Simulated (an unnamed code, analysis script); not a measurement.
# Stoner picture of Ni3Sn2S2

Wanted: E(M), the field that holds each moment, and the spin susceptibility of Ni3Sn2S2.

Program: the unnamed code. Level of theory: PBE, PAW set soft_2. Results are calculated unless marked as measured.

Report form: the programs' logs are mostly left out.

### 1. Set-up

Symmetry: R-3m, No. 166, trigonal system. The conventional cell has a = 5.459 Å, b = 5.459 Å, c = 13.169 Å, α = 90.00°, β = 90.00°, γ = 120.00°. Nearest to Ni lie 2 S at 2.22 Å. Nearest to Sn lie 6 Ni at 2.70 Å and 6 S at 3.22 Å. Nearest to Sn lie 6 Ni at 2.73 Å and 2 S at 2.83 Å. Nearest to S lie 3 Ni at 2.22 Å and 4 Sn at 2.83 to 3.22 Å. Farther neighbours and most contacts between anions are not listed.

The cell of this run holds 7 atoms, 3 of them with a starting moment; values «a cell» refer to the cell of the run in question.

### 2. Two spin channels first

A collinear run comes first: it shows whether moments survive, and how large they are.

input.yaml reads:

```yaml
crystal:
  lattice:
    - [2.72972395, 1.5760068573, 4.3895359142]
    - [-2.72972395, 1.5760068573, 4.3895359142]
    - [0.0, -3.1520137147, 4.3895359142]
  atoms:
    - { symbol: Ni, position: [0.0, 0.5, 0.5], spin: 1.0 }
    - { symbol: Ni, position: [0.5, 0.0, 0.5], spin: 1.0 }
    - { symbol: Ni, position: [0.5, 0.5, 0.0], spin: 1.0 }
    - { symbol: Sn, position: [0.5, 0.5, 0.5] }
    - { symbol: Sn, position: [0.0, 0.0, 0.0] }
    - { symbol: S, position: [0.215, 0.215, 0.215] }
    - { symbol: S, position: [0.785, 0.785, 0.785] }
magnetization:
  spin_polarized: true
kpoints:
  mp_grid: { grid: [8, 8, 8] }
hamiltonian:
  xc: pbe
scf:
  occupations: { method: fermi_dirac, width: 0.05 }
  max_iter: 120
  convergence: { dr2_threshold: 1.0e-08 }
output:
  write_density: true
  write_potential: true
  elf: true
  volumetric_format: npy
```

Command:

```sh
$ dft run input.yaml --threads 1 --pin off --max-ram 2560MiB --backend cpu --events-out ev --progress --plain --runs-dir out
```

It took 88 s on 1 thread of Arm Neoverse V2, shared host; peak memory 0.82 GiB.

The spin moment in the atom's sphere vanishes on all atoms.

Tables count atoms from 1; parts of the log count from 0.

The run ends non-magnetic, with a net moment of 0 μB a cell. The run left the order that was typed.

Valence density in the ac plane of the conventional cell at fractional y = 0.000, with atoms of Ni and Sn and S within 0.2 Å of it. It is the smooth field of the valence electrons, not physical close to the nuclei.

Ten steps, logarithmic in the rise over the least value, from '0' (0 e/Å³) to '9' (35 e/Å³), each cell a mean:
```
652102687410146
210000122100012
100000000000000
221000000000012
222000000000122
222100000000122
221110000001122
111221000112111
001211000112110
110000000000001
431000000000123
752000000000147
652000000000146
221000000000012
000110000001100
001221000112110
111221000112111
221100000001122
122100000000122
221000000000122
110000000000011
100000000000000
421001243100023
752112798410147
```
Columns run along a (5.5 Å), rows up along c (13.2 Å), edges of the conventional cell, whose origin can differ from the input's. Atoms in or near the plane, at fractional coordinates: Ni at (0.50, 0.00), Sn at (0.00, 0.50), Sn at (0.00, 0.00), S at (0.00, 0.21), S at (0.00, 0.78).

ELF in the ac plane of the conventional cell at fractional y = 0.000, with atoms of Ni and Sn and S within 0.2 Å of it. It is the smooth field of the valence electrons, not physical close to the nuclei.

Values, 24 rows by 15 columns, each cell a mean:
```
0.06 0.16 0.30 0.34 0.26 0.21 0.32 0.46 0.40 0.24 0.21 0.33 0.32 0.24 0.09
0.25 0.26 0.25 0.23 0.20 0.19 0.20 0.21 0.21 0.19 0.19 0.22 0.24 0.26 0.26
0.43 0.37 0.22 0.10 0.10 0.17 0.24 0.27 0.26 0.20 0.12 0.09 0.16 0.31 0.42
0.85 0.81 0.62 0.27 0.08 0.10 0.17 0.21 0.19 0.13 0.08 0.15 0.47 0.75 0.84
0.38 0.69 0.81 0.55 0.18 0.10 0.11 0.13 0.12 0.10 0.12 0.36 0.74 0.80 0.48
0.25 0.64 0.78 0.53 0.23 0.16 0.16 0.17 0.17 0.16 0.18 0.38 0.70 0.77 0.39
0.64 0.65 0.47 0.25 0.18 0.20 0.25 0.29 0.27 0.22 0.18 0.20 0.35 0.59 0.65
0.33 0.26 0.18 0.19 0.20 0.19 0.26 0.34 0.31 0.21 0.19 0.20 0.18 0.22 0.31
0.23 0.21 0.18 0.19 0.19 0.19 0.23 0.28 0.26 0.20 0.19 0.19 0.18 0.19 0.22
0.34 0.33 0.30 0.24 0.20 0.18 0.18 0.18 0.18 0.18 0.19 0.22 0.27 0.32 0.34
0.23 0.29 0.33 0.30 0.20 0.13 0.12 0.12 0.12 0.12 0.16 0.26 0.32 0.31 0.25
0.02 0.12 0.29 0.26 0.15 0.08 0.07 0.07 0.07 0.07 0.11 0.22 0.29 0.21 0.04
0.06 0.16 0.30 0.27 0.16 0.09 0.08 0.08 0.08 0.08 0.12 0.23 0.30 0.24 0.08
0.29 0.32 0.34 0.30 0.21 0.15 0.14 0.14 0.14 0.14 0.18 0.26 0.33 0.33 0.31
0.32 0.30 0.25 0.21 0.19 0.19 0.20 0.21 0.20 0.19 0.19 0.20 0.23 0.28 0.32
0.22 0.19 0.17 0.20 0.20 0.19 0.24 0.31 0.28 0.20 0.19 0.20 0.18 0.17 0.21
0.44 0.36 0.22 0.19 0.19 0.19 0.27 0.34 0.31 0.22 0.19 0.19 0.19 0.29 0.42
0.59 0.71 0.60 0.33 0.19 0.19 0.23 0.25 0.24 0.21 0.19 0.25 0.48 0.70 0.65
0.15 0.60 0.80 0.58 0.23 0.14 0.14 0.14 0.14 0.13 0.17 0.41 0.74 0.76 0.30
0.60 0.78 0.79 0.48 0.14 0.09 0.12 0.14 0.13 0.10 0.10 0.30 0.69 0.82 0.67
0.79 0.71 0.49 0.18 0.07 0.12 0.20 0.24 0.22 0.16 0.08 0.10 0.34 0.63 0.77
0.31 0.27 0.19 0.12 0.12 0.18 0.23 0.25 0.24 0.21 0.15 0.11 0.15 0.24 0.30
0.22 0.26 0.28 0.28 0.23 0.19 0.22 0.25 0.24 0.20 0.20 0.27 0.28 0.28 0.23
0.02 0.11 0.29 0.35 0.26 0.21 0.36 0.56 0.46 0.26 0.21 0.34 0.33 0.20 0.04
```
Columns run along a (5.5 Å), rows up along c (13.2 Å), edges of the conventional cell, whose origin can differ from the input's. Atoms in or near the plane, at fractional coordinates: Ni at (0.50, 0.00), Sn at (0.00, 0.50), Sn at (0.00, 0.00), S at (0.00, 0.21), S at (0.00, 0.78).

### 3. Denser mesh

Levels at the Fermi energy are partly filled, so moments and energy differences can hang on the k-mesh, and the state is solved again on a denser one.

input.yaml: that of step 2 with these lines changed.

```diff
@@ -16,3 +16,3 @@
 kpoints:
-  mp_grid: { grid: [8, 8, 8] }
+  mp_grid: { grid: [9, 9, 9] }
 hamiltonian:
@@ -23,6 +23,3 @@
   convergence: { dr2_threshold: 1.0e-08 }
-output:
-  write_density: true
-  write_potential: true
-  elf: true
-  volumetric_format: npy
+basis:
+  ecutwfc: 420.0
```

Command:

```sh
$ dft run input.yaml --threads 2 --pin off --max-ram 5120MiB --backend cpu --events-out ev --progress --plain --runs-dir out
```

The job ended after 49 s (2 threads; peak memory 0.96 GiB).

The spin moment in the atom's sphere vanishes on all atoms.

The run ends non-magnetic, with a net moment of 0 μB a cell, against 0 μB on the first mesh.

### 4. The non-magnetic reference

The state without spin is the zero of E(M).

input.yaml, the sections that differ from step 3:

```yaml
crystal:
  lattice:
    - [2.72972395, 1.5760068573, 4.3895359142]
    - [-2.72972395, 1.5760068573, 4.3895359142]
    - [0.0, -3.1520137147, 4.3895359142]
  atoms:
    - { symbol: Ni, position: [0.0, 0.5, 0.5] }
    - { symbol: Ni, position: [0.5, 0.0, 0.5] }
    - { symbol: Ni, position: [0.5, 0.5, 0.0] }
    - { symbol: Sn, position: [0.5, 0.5, 0.5] }
    - { symbol: Sn, position: [0.0, 0.0, 0.0] }
    - { symbol: S, position: [0.215, 0.215, 0.215] }
    - { symbol: S, position: [0.785, 0.785, 0.785] }
# kpoints, hamiltonian, scf, basis: as in step 3
# magnetization: removed
```

Command:

```sh
$ dft run input.yaml --threads 1 --pin off --max-ram 2560MiB --backend cpu --events-out ev --progress --plain --runs-dir out
```

The job ended after 25 s (1 thread; peak memory 0.61 GiB).

### 5. Without spin, levels printed

input.yaml: that of step 4 with these lines changed.

```diff
@@ -23 +23,3 @@
   ecutwfc: 420.0
+output:
+  eigenvalues: true
```

The job ended after 29 s (1 thread; peak memory 0.62 GiB).

### 6. Total moment fixed at 0.5 μB

Two Fermi levels, one a spin, hold the total moment exactly, which reaches states that a free run would leave.

input.yaml, the sections that differ from step 5:

```yaml
crystal:
  lattice:
    - [2.72972395, 1.5760068573, 4.3895359142]
    - [-2.72972395, 1.5760068573, 4.3895359142]
    - [0.0, -3.1520137147, 4.3895359142]
  atoms:
    - { symbol: Ni, position: [0.0, 0.5, 0.5], spin: 0.1666 }
    - { symbol: Ni, position: [0.5, 0.0, 0.5], spin: 0.1667 }
    - { symbol: Ni, position: [0.5, 0.5, 0.0], spin: 0.1667 }
    - { symbol: Sn, position: [0.5, 0.5, 0.5] }
    - { symbol: Sn, position: [0.0, 0.0, 0.0] }
    - { symbol: S, position: [0.215, 0.215, 0.215] }
    - { symbol: S, position: [0.785, 0.785, 0.785] }
magnetization:
  spin_polarized: true
  initial_magnetization: 0.5
  spin_locking: { lock_magnetization: hard }
# kpoints, hamiltonian, scf, basis: as in step 5
# output: removed
```

Elapsed: 3.9 min, on 1 thread; peak memory 1.7 GiB.

The energy is 18.4 meV from the state without spin, and the largest site carries 0.122 μB.

### 7. Total moment fixed at 1 μB

input.yaml, the sections that differ from step 6:

```yaml
crystal:
  lattice:
    - [2.72972395, 1.5760068573, 4.3895359142]
    - [-2.72972395, 1.5760068573, 4.3895359142]
    - [0.0, -3.1520137147, 4.3895359142]
  atoms:
    - { symbol: Ni, position: [0.0, 0.5, 0.5], spin: 0.3334 }
    - { symbol: Ni, position: [0.5, 0.0, 0.5], spin: 0.3333 }
    - { symbol: Ni, position: [0.5, 0.5, 0.0], spin: 0.3333 }
    - { symbol: Sn, position: [0.5, 0.5, 0.5] }
    - { symbol: Sn, position: [0.0, 0.0, 0.0] }
    - { symbol: S, position: [0.215, 0.215, 0.215] }
    - { symbol: S, position: [0.785, 0.785, 0.785] }
magnetization:
  spin_polarized: true
  initial_magnetization: 1.0
  spin_locking: { lock_magnetization: hard }
# kpoints, hamiltonian, scf, basis: as in step 6
```

Elapsed: 4.2 min, on 1 thread; peak memory 1.7 GiB.

The energy is 89.3 meV from the state without spin, and the largest site carries 0.239 μB.

### 8. Total moment fixed at 2.5 μB

input.yaml, the sections that differ from step 7:

```yaml
crystal:
  lattice:
    - [2.72972395, 1.5760068573, 4.3895359142]
    - [-2.72972395, 1.5760068573, 4.3895359142]
    - [0.0, -3.1520137147, 4.3895359142]
  atoms:
    - { symbol: Ni, position: [0.0, 0.5, 0.5], spin: 0.8334 }
    - { symbol: Ni, position: [0.5, 0.0, 0.5], spin: 0.8333 }
    - { symbol: Ni, position: [0.5, 0.5, 0.0], spin: 0.8333 }
    - { symbol: Sn, position: [0.5, 0.5, 0.5] }
    - { symbol: Sn, position: [0.0, 0.0, 0.0] }
    - { symbol: S, position: [0.215, 0.215, 0.215] }
    - { symbol: S, position: [0.785, 0.785, 0.785] }
magnetization:
  spin_polarized: true
  initial_magnetization: 2.5
  spin_locking: { lock_magnetization: hard }
# kpoints, hamiltonian, scf, basis: as in step 7
```

Wall time 4.6 min (1 thread); peak memory 1.7 GiB.

The energy is 674 meV from the state without spin, and the largest site carries 0.552 μB.

### 9. Total moment fixed at 4.5 μB

input.yaml, the sections that differ from step 8:

```yaml
crystal:
  lattice:
    - [2.72972395, 1.5760068573, 4.3895359142]
    - [-2.72972395, 1.5760068573, 4.3895359142]
    - [0.0, -3.1520137147, 4.3895359142]
  atoms:
    - { symbol: Ni, position: [0.0, 0.5, 0.5], spin: 1.5 }
    - { symbol: Ni, position: [0.5, 0.0, 0.5], spin: 1.5 }
    - { symbol: Ni, position: [0.5, 0.5, 0.0], spin: 1.5 }
    - { symbol: Sn, position: [0.5, 0.5, 0.5] }
    - { symbol: Sn, position: [0.0, 0.0, 0.0] }
    - { symbol: S, position: [0.215, 0.215, 0.215] }
    - { symbol: S, position: [0.785, 0.785, 0.785] }
magnetization:
  spin_polarized: true
  initial_magnetization: 4.5
  spin_locking: { lock_magnetization: hard }
# kpoints, hamiltonian, scf, basis: as in step 8
```

Run time: 1.8 min. Hardware: 1 thread; peak memory 0.95 GiB.

The energy is 2244 meV from the state without spin, and the largest site carries 0.910 μB.

5 more runs differ from these in the same keys alone and are tabled below.

### 10. No field, tight threshold

A field gives a second route to the same curve. A thousand tesla shift each spin by 58 meV, and the threshold is tightened so that small induced moments are resolved.

input.yaml reads:

```yaml
crystal:
  lattice:
    - [2.72972395, 1.5760068573, 4.3895359142]
    - [-2.72972395, 1.5760068573, 4.3895359142]
    - [0.0, -3.1520137147, 4.3895359142]
  atoms:
    - { symbol: Ni, position: [0.0, 0.5, 0.5], spin: 0.3 }
    - { symbol: Ni, position: [0.5, 0.0, 0.5], spin: 0.3 }
    - { symbol: Ni, position: [0.5, 0.5, 0.0], spin: 0.3 }
    - { symbol: Sn, position: [0.5, 0.5, 0.5] }
    - { symbol: Sn, position: [0.0, 0.0, 0.0] }
    - { symbol: S, position: [0.215, 0.215, 0.215] }
    - { symbol: S, position: [0.785, 0.785, 0.785] }
magnetization:
  spin_polarized: true
kpoints:
  mp_grid: { grid: [9, 9, 9] }
hamiltonian:
  xc: pbe
scf:
  occupations: { method: fermi_dirac, width: 0.05 }
  max_iter: 120
  convergence: { dr2_threshold: 1.0e-10 }
basis:
  ecutwfc: 420.0
```

The job ended after 1.7 min (1 thread; peak memory 0.93 GiB).

The net moment is 0 μB a cell.

### 11. Field of 1500 T

input.yaml: that of step 10 with these lines changed.

```diff
@@ -15,2 +15,3 @@
   spin_polarized: true
+  magnetic_field: 1500.0
 kpoints:
```

Run time: 91 s. Hardware: 1 thread; peak memory 0.91 GiB.

The net moment is 0.521 μB a cell.

The other 2 runs of this kind were made alike; their results stand in the table below.

### 12. The curves

Table of energy less the state without spin by total moment:

| total moment (μB/cell) | energy less the state without spin (meV/cell) |
| --- | --- |
| 0.00 | 0 |
| 0.50 | 18.4 |
| 1.00 | 89.3 |
| 1.50 | 224 |
| 2.00 | 424 |
| 2.50 | 674 |
| 3.00 | 970 |
| 3.50 | 1317 |
| 4.00 | 1728 |
| 4.50 | 2244 |

The field that holds a moment is half the difference of the two Fermi levels over μB.

Field that holds the moment against total moment:

| total moment (μB/cell) | field that holds the moment (T) |
| --- | --- |
| 0.50 | 1422 |
| 1.00 | 3539 |
| 1.50 | 5854 |
| 2.00 | 7845 |
| 2.50 | 9411 |
| 3.00 | 11066 |
| 3.50 | 12985 |
| 4.00 | 15805 |
| 4.50 | 19238 |

Site moments:

| total (μB) | Ni no. 1 (μB) | Ni no. 2 (μB) | Ni no. 3 (μB) | Sn no. 4 (μB) | Sn no. 5 (μB) | S no. 6 (μB) | S no. 7 (μB) |
| --- | --- | --- | --- | --- | --- | --- | --- |
| 0.5 | 0.1223 | 0.1223 | 0.1223 | 0.0184 | 0.0149 | 0.0256 | 0.0256 |
| 1 | 0.2389 | 0.2389 | 0.2389 | 0.0378 | 0.032 | 0.048 | 0.048 |
| 1.5 | 0.3476 | 0.3476 | 0.3476 | 0.059 | 0.0536 | 0.0691 | 0.0691 |
| 2 | 0.4518 | 0.4518 | 0.4518 | 0.0767 | 0.0777 | 0.0939 | 0.0939 |
| 2.5 | 0.5524 | 0.5524 | 0.5524 | 0.0922 | 0.1053 | 0.1212 | 0.1212 |
| 3 | 0.6506 | 0.6506 | 0.6506 | 0.1077 | 0.1338 | 0.1494 | 0.1494 |
| 3.5 | 0.7456 | 0.7456 | 0.7456 | 0.125 | 0.1614 | 0.1777 | 0.1777 |
| 4 | 0.8382 | 0.8382 | 0.8382 | 0.1468 | 0.1875 | 0.2045 | 0.2045 |
| 4.5 | 0.9096 | 0.9096 | 0.9096 | 0.1752 | 0.2158 | 0.2401 | 0.2401 |

Table of total moment by field:

| field (T) | total moment (μB/cell) |
| --- | --- |
| 0 | 0 |
| 300 | 0.133 |
| 600 | 0.253 |
| 1500 | 0.521 |

Three Landau terms miss the curve as a whole or at its small-moment end, and no Stoner analysis is made here.

### 13. What came out

```
state of the free run                              : non-magnetic
net moment of the free run                         : 0 μB
energy of the free run from the state without spin : 0 meV a cell
lowest of the fixed moments tried                  : M = 0 μB, 0 meV
dM/dB between 0 and 300 T                          : 0.444 μB a cell per 1000 T
```

From parallel starts in this cell no moment survives, so no ferromagnetic state is found at this level (opposed orders were not tried), and it is far: a cell moment of 1.5 μB costs 224 meV. E(M) is lowest at M = 0 and costs 2244 meV at 4.5 μB. The two routes can be compared: 1500 T induce 0.521 μB, and the fixed-moment runs need about 1495 T for that moment, by interpolation. The field acts on spins alone. The 13 fixed-moment and field runs took 39 min of wall time, added up. Energies are free energies at a smearing of 0.05 eV, and with partly filled levels differences shift, at times strongly, as the smearing goes to zero.

[Logs and program files are shortened in this print: banners, set-up blocks, solver, clock and traceback lines can be left out without a mark of their own.]

[Logs are printed without paths, hosts, clocks, repeated set-up lines and the standing remarks that a program may print on its own settings, such as how far it seeks lower states.]

[Hosts, paths, dates, database ids (printed as entryN), source tags and the programs' standing remarks are cut or masked in the printed files.]
